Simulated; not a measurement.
MgO (rock salt), cell Mg32O32, with the crystal as the starting point [in the run: it stayed crystalline; mean temperature 2298 K (target 2320 K)]; MD at a mean temperature of 2298 K and a mean pressure of 1.6 GPa, 1.3 ps sampled (in preparation the cell's shape was held), k-points: Γ only, no spin polarisation or spin-orbit coupling.

Prepared at the same level. The cell wasn't fully relaxed to the target pressure: the run's mean is 1.6 GPa. On the run's last frame a denser k-mesh moved the forces by 0.007 eV/Å rms, the static pressure by 0.02 GPa and the free energy by -7 meV/atom, which is about how far such values are converged. Warnings of the run: stress scf threshold loose, symmetry auto disabled.

### Question
Estimate the first peak of g(Mg-Mg); Kohn-Sham gap at the supercell's Γ point, along the run that r2SCAN returns for this input.

### Answer

* **first peak of g(Mg-Mg)**: 3.05 Å, height 3.9
* **Kohn-Sham gap at the supercell's Γ point, along the run**: mean 3.53 eV, spread 0.23, from 2.93 to 4.15 eV
